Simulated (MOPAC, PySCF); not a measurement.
C5H5NO, SMILES `O=c1cccc[nH]1`, neutral singlet in the gas phase. 

Z-matrix (Å, degrees):
```
N
H 1 1.0152
C 1 1.3557 2 120.26
C 3 1.3633 1 120.58 2 -180.00
H 4 1.0893 3 120.49 1 180.00
H 3 1.0921 1 116.33 2 0.00
C 1 1.4049 2 113.94 3 180.00
O 7 1.2165 1 120.15 2 0.00
C 4 1.4250 5 121.80 3 180.00
C 9 1.3644 4 121.39 5 -180.00
H 10 1.0908 9 122.16 4 180.00
H 9 1.0938 10 119.47 11 0.00
```
Charge 0, multiplicity 1.

All levels are single points at this geometry (PBE0-D4/def2-SVP); Pople sets use spherical d functions. Orbital energies aren't observables, and empty levels follow the basis.

```
level                          HOMO (eV)  LUMO (eV)  gap (eV)  dipole (D)  vertical IE, Delta-SCF (eV)
-----------------------------  ---------  ---------  --------  ----------  ---------------------------
PBE-D3(BJ)/def2-TZVP in PySCF      -5.47      -2.15      3.31        4.07                         8.36
PBE0-D4/def2-TZVP in PySCF         -6.46      -1.28      5.18        4.26                         8.41
B3LYP/6-31G* in PySCF              -5.87      -1.00      4.87        4.10                         8.12
BP86/6-31G* in PySCF               -5.16      -1.81      3.36        3.91                            –
M06-2X/6-31G* in PySCF             -7.21      -0.01      7.21        4.16                            –
SVWN5/6-31G* in PySCF              -5.24      -1.91      3.33        3.95                         8.33
AM1 in MOPAC                       -8.96      -0.11      8.85        3.70                            –
PM6 in MOPAC                       -9.29      -0.44      8.86        4.37                            –
PM7 in MOPAC                       -9.22      -0.49      8.74        4.14                            –
```
